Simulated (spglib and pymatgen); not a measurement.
YCo: trigonal, a = 3.8752 Å, b = 3.8752 Å, c = 21.1110 Å, α = 90.00°, β = 90.00°, γ = 120.00°.

Q: Give the spacings of the planes (213) and (3 -2 0) and the angle between them.

A: d(213) = 1.248 Å, d(3 -2 0) = 1.268 Å, angle between normals 60.5°; both lie in the zone [6 9 -7].

Q: Compute d for (113) and (013) and their interplanar angle.

A: d(113) = 1.868 Å, d(013) = 3.029 Å, angle between normals 29.8°; both lie in the zone [0 -3 1].

Q: Compute d for (3 -2 2) and (-1 -1 2) and their interplanar angle.

A: d(3 -2 2) = 1.259 Å, d(-1 -1 2) = 1.906 Å, angle between normals 107.3°; both lie in the zone [-2 -8 -5].

Coordinates from mp-865373 of the Materials Project (computed, not measured). (spglib and pymatgen; tolerance 0.01 Å.)
